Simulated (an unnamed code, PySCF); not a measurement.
This PySCF input computes a SVWN5/def2-TZVPD energy:

```python
from pyscf import gto, scf, dft

mol = gto.M(
    atom='''
    B    -0.65915023    0.05366372   -0.02839720
    C    -2.15970650    0.17582923   -0.09304346
    Br    0.44894422    1.62735313   -0.08196048
    Br    0.17164014   -1.67787707    0.10869621
    H    -2.65662284    1.13562907   -0.17042284
    H    -2.80983961   -0.69058532   -0.06508071
    ''',
    basis='def2-tzvpd',
    charge=0,
    spin=1,
    verbose=4,
)

mf = dft.UKS(mol, xc='svwn').density_fit(auxbasis='def2-universal-jkfit')
mf.grids.level = 3
mf.conv_tol = 1e-9
mf.max_cycle = 100
mf.max_memory = 1500
mf.kernel()
if not mf.converged:
    mf = mf.newton()
    mf.kernel(mf.make_rdm1())
for _ in range(2):
    mo, _, stable, _ = mf.stability(return_status=True)
    if stable:
        break
    mf.kernel(mf.make_rdm1(mo, mf.mo_occ))
mf.analyze()
```

Write an input for the same energy in the unnamed code and say what it gives.


Input for the unnamed code:
```yaml
crystal:
  periodic: [false, false, false]
  atoms:
    - {symbol: B, position_ang: [-0.65915023, 0.05366372, -0.02839720]}
    - {symbol: C, position_ang: [-2.15970650, 0.17582923, -0.09304346]}
    - {symbol: Br, position_ang: [0.44894422, 1.62735313, -0.08196048]}
    - {symbol: Br, position_ang: [0.17164014, -1.67787707, 0.10869621]}
    - {symbol: H, position_ang: [-2.65662284, 1.13562907, -0.17042284]}
    - {symbol: H, position_ang: [-2.80983961, -0.69058532, -0.06508071]}
basis:
  gaussian:
    orbitals: def2-TZVPD
hamiltonian:
  xc: {name: SVWN5}
magnetization: {spin_polarized: true, initial_magnetization: 1}
output: {forces: true}
```
It gives -5204.77818 Eh, and PySCF -5204.77822 Eh, a difference of 0.04 mEh, from the treatment of integrals and grids.

It need not be the lowest isomer of its formula.
